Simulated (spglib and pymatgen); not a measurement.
A powder of DyOF is trigonal.

Simulated powder pattern, Co Kα, λ = 1.79026 Å (kinematic, ideal powder, no thermal factors, no anomalous dispersion; the 18 strongest lines at most, above 1 %, up to 2θ = 90°):

```csv
2θ (°),I/Imax (%)
16.36,3.2
33.07,31
33.58,100
38.82,39
42.39,3.6
50.55,2.7
50.91,5.5
55.74,31
56.41,35
66.36,12
66.97,26
67.27,14
69.40,1.7
70.59,8.1
72.15,3.1
79.12,4.4
83.32,9.6
84.81,3.0
```

Problem. What lattice and cell parameters give these lines?

Solution. Centring R, a = b = 3.788 Å, c = 18.869 Å, α = β = 90.00°, γ = 120.00°. Lines: 16.36° (0003), 33.07° (0006), 33.58° (0 1 -1 2), 38.82° (1 0 -1 4), 42.39° (0 1 -1 5), 50.55° (0009), 50.91° (1 0 -1 7), 55.74° (0 1 -1 8), 56.41° (1 1 -2 0), 66.36° (1 0 -1 10), 66.97° (1 1 -2 6), 67.27° (2 0 -2 2), 69.40° (0 0 0 12), 70.59° (0 2 -2 4), 72.15° (0 1 -1 11), 79.12° (1 1 -2 9), 83.32° (2 0 -2 8), 84.81° (1 0 -1 13). The structure behind the pattern has space group R-3m, hexagonal axes (No. 166); the lines alone need not fix it.

Structure: Materials Project mp-1072208, relaxed with DFT. (spglib and pymatgen; tolerance 0.01 Å.)
